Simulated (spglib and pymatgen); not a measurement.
Space group Fm-3m (No. 225); a = 8.756 Å, b = 8.756 Å, c = 8.756 Å, α = 90.00°, β = 90.00°, γ = 90.00°

```tsv
atom	site	symmetry	x	y	z
Ba	8c	-43m	0.2500	0.2500	0.2500
Pr	4b	m-3m	0.5000	0.5000	0.5000
Nb	4a	m-3m	0.0000	0.0000	0.0000
O	24e	4m.m	0.0000	0.0000	0.2313
```

Question: Compute the powder pattern for Ag Kα radiation (λ = 0.560885 Å).

Answer: Simulated powder pattern, Ag Kα, λ = 0.560885 Å (kinematic, ideal powder, no thermal factors, no anomalous dispersion; the 30 strongest lines at most, above 1 %, up to 2θ = 30°):

| 2θ (°) | I/Imax (%) | hkl |
|---|---|---|
| 10.39 | 100 | (220) |
| 12.20 | 1.5 | (311) |
| 12.74 | 2.8 | (222) |
| 14.72 | 33 | (400) |
| 16.05 | 1.2 | (331) |
| 18.05 | 47 | (422) |
| 20.88 | 23 | (440) |
| 23.37 | 23 | (620) |
| 25.64 | 7.9 | (444) |
| 27.73 | 27 | (642) |
| 29.69 | 3.6 | (800) |

Structure: Materials Project mp-1228384, relaxed with DFT. By spglib and pymatgen, symprec 0.01 Å.
